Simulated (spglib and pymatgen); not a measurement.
```cif
data_Pr9
_chemical_formula_sum 'Pr9'
_space_group_name_H-M_alt 'R-3m :H'
_space_group_IT_number 166
_space_group_name_Hall '-R 3 2"'
_cell_length_a 3.75975
_cell_length_b 3.75975
_cell_length_c 26.99025
_cell_angle_alpha 90.000
_cell_angle_beta 90.000
_cell_angle_gamma 120.000
loop_
_atom_site_label
_atom_site_type_symbol
_atom_site_symmetry_multiplicity
_atom_site_Wyckoff_symbol
_atom_site_fract_x
_atom_site_fract_y
_atom_site_fract_z
_atom_site_occupancy
Pr1 Pr 3 a 0.00000 0.00000 0.00000 1
Pr2 Pr 6 c 0.00000 0.00000 0.22276 1
```

Task: Describe the stacking of atomic layers parallel to (001) and the surface mesh of an ideal cut.

Result: Surface mesh 3.760 Å × 3.760 Å, angle 120.0°, area 12.24 Å². The stacking repeats (up to a lateral shift) every 8.997 Å. Layers (atoms within 0.1 Å grouped), per mesh:

| layer | height (Å) | atoms | gap to next (Å) |
|---|---|---|---|
| 1 | 0.00 | Pr | 2.98 |
| 2 | 2.98 | Pr | 2.98 |
| 3 | 5.97 | Pr | 3.03 |

Structure: Materials Project mp-981544, relaxed with DFT. By spglib and pymatgen, symprec 0.01 Å.
